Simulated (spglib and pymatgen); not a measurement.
Space group P-1 (No. 2); a = 5.685 Å, b = 5.768 Å, c = 8.052 Å, α = 104.27°, β = 108.56°, γ = 101.69°

```tsv
atom	site	symmetry	x	y	z
Na	2i	1	0.5164	0.6659	0.2144
Na	2i	1	0.7363	0.2774	0.4365
H	2i	1	0.2502	0.1394	0.0602
H	2i	1	0.8019	0.2861	0.1174
H	2i	1	0.0579	0.4259	0.8447
P	2i	1	0.1286	0.0868	0.2934
O	2i	1	0.1928	0.2873	0.4792
O	2i	1	0.8350	0.0120	0.1663
O	2i	1	0.2200	0.8577	0.3101
O	2i	1	0.2979	0.2307	0.1968
O	2i	1	0.7699	0.4422	0.0973
```

Q: List the strongest reflections for Ag Kα radiation (λ = 0.560885 Å).

A: Simulated powder pattern, Ag Kα, λ = 0.560885 Å (kinematic, ideal powder, no thermal factors, no anomalous dispersion; the 30 strongest lines at most, above 1 %, up to 2θ = 30°):

| 2θ (°) | d (Å) | I/Imax (%) | hkl |
|---|---|---|---|
| 4.47 | 7.193 | 45 | (001) |
| 6.04 | 5.322 | 40 | (010) |
| 7.25 | 4.433 | 92 | (1 -1 0) |
| 8.64 | 3.723 | 28 | (011) |
| 8.71 | 3.695 | 29 | (-1 0 2) |
| 8.90 | 3.615 | 79 | (1 1 -1) |
| 8.94 | 3.596 | 68 | (002) |
| 8.96 | 3.589 | 94 | (0 -1 2) |
| 9.00 | 3.573 | 33 | (101) |
| 9.95 | 3.233 | 32 | (110) |
| 11.20 | 2.873 | 91 | (-1 1 2) |
| 11.41 | 2.822 | 100 | (0 -2 1) |
| 11.57 | 2.782 | 29 | (-2 0 1) |
| 11.80 | 2.728 | 45 | (1 -2 0) |
| 12.27 | 2.625 | 99 | (-2 0 2) |
| 12.42 | 2.592 | 24 | (-1 0 3) |
| 12.55 | 2.566 | 72 | (200) |
| 12.62 | 2.552 | 60 | (111) |
| 12.75 | 2.526 | 67 | (0 -1 3) |
| 13.91 | 2.317 | 65 | (2 -1 1) |
| 14.02 | 2.298 | 94 | (1 2 -2) |
| 14.97 | 2.152 | 56 | (-2 2 1) |
| 15.78 | 2.043 | 28 | (-1 2 2) |
| 16.91 | 1.907 | 43 | (103) |
| 17.76 | 1.816 | 37 | (2 1 -4) |
| 18.66 | 1.730 | 25 | (0 -3 3) |
| 18.81 | 1.717 | 34 | (-1 3 1) |
| 18.99 | 1.700 | 32 | (-1 1 4) |
| 20.22 | 1.598 | 40 | (2 -3 2) |
| 20.87 | 1.549 | 23 | (0 -3 4) |

The structure is the DFT-relaxed one (GGA, GGA+U or r2SCAN) of Materials Project entry mp-644245. By spglib and pymatgen, symprec 0.01 Å.
